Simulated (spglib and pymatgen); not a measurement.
Space group R-3m, hexagonal axes (No. 166); a = 3.395 Å, b = 3.395 Å, c = 13.712 Å, α = 90.00°, β = 90.00°, γ = 120.00°

| atom | site | symmetry | x | y | z |
|---|---|---|---|---|---|
| Na | 3a | -3m | 0.0000 | 0.0000 | 0.0000 |
| H | 3b | -3m | 0.0000 | 0.0000 | 0.5000 |
| F | 6c | 3m | 0.0000 | 0.0000 | 0.4171 |

Task: Generate every atomic position in the conventional cell.

Result: 12 atoms, in fractional coordinates:

| atom | x | y | z |
|---|---|---|---|
| Na | 0.0000 | 0.0000 | 0.0000 |
| Na | 0.3333 | 0.6667 | 0.6667 |
| Na | 0.6667 | 0.3333 | 0.3333 |
| H | 0.0000 | 0.0000 | 0.5000 |
| H | 0.3333 | 0.6667 | 0.1667 |
| H | 0.6667 | 0.3333 | 0.8333 |
| F | 0.0000 | 0.0000 | 0.4171 |
| F | 0.0000 | 0.0000 | 0.5829 |
| F | 0.3333 | 0.6667 | 0.0838 |
| F | 0.3333 | 0.6667 | 0.2496 |
| F | 0.6667 | 0.3333 | 0.7504 |
| F | 0.6667 | 0.3333 | 0.9162 |

Coordinates from mp-27837 of the Materials Project (computed, not measured). Analysis: spglib and pymatgen, 0.01 Å.
